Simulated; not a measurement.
System: chloro(trifluoro)silane, sum formula SiClF₃ (charge 0, singlet). 
Structure (B3LYP-D3(BJ)/def2-TZVP minimum search):
SMILES: F[Si](F)(F)Cl
```xyz
5

Si    -0.3309    -0.0011     0.0428
F     -0.9308     1.4154    -0.2804
F     -1.0035    -1.0564    -0.9085
F     -0.6909    -0.3680     1.5282
Cl     1.6623     0.0057    -0.2148
```

Property: atomisation energy (electronic, to ground-state atoms), in eV. Correlated levels leave the core frozen unless marked. UHF or UKS for open shells. Spin-orbit coupling is left out. Non-relativistic. The coupled-cluster limit lacks core correlation, which all-electron functionals hold. CBS marks a two-point X^-3 extrapolation of the correlation energy; Hartree-Fock from the larger set (for Q and 5 zeta extrapolated as (X+1)exp(-9√X)). [CCSD(T)-MP2]/basis is that difference in the basis named.

```tsv
level	program	atomisation energy (eV)	minus last row
BLYP-D3(BJ)/def2-TZVPD	unnamed code + dftd3	22.24	-0.75
wB97M-V/def2-TZVPD	unnamed code	22.62	-0.37
B2GP-PLYP-D3(BJ)/def2-TZVPD	unnamed code + dftd3	22.47	-0.52
B2GP-PLYP/def2-TZVPD	unnamed code	22.38	-0.61
MP2/cc-pV(D+d)Z	unnamed code	21.01	-1.98
SCS-MP2/cc-pV(T+d)Z	unnamed code	22.56	-0.43
CCSD(T)/cc-pV(T+d)Z	unnamed code	21.99	-1.00
RI-MP2/CBS(cc-pV(T+d)Z,cc-pV(Q+d)Z)+[CCSD(T)-MP2]/cc-pV(T+d)Z	unnamed code	22.87	-0.12
RI-MP2/CBS(aug-cc-pV(T+d)Z,aug-cc-pV(Q+d)Z)+[CCSD(T)-MP2]/aug-cc-pV(Q+d)Z	unnamed code	22.97	-0.02
CCSD(T)/CBS(cc-pV(Q+d)Z,cc-pV(5+d)Z)	unnamed code	22.99	0.00
```
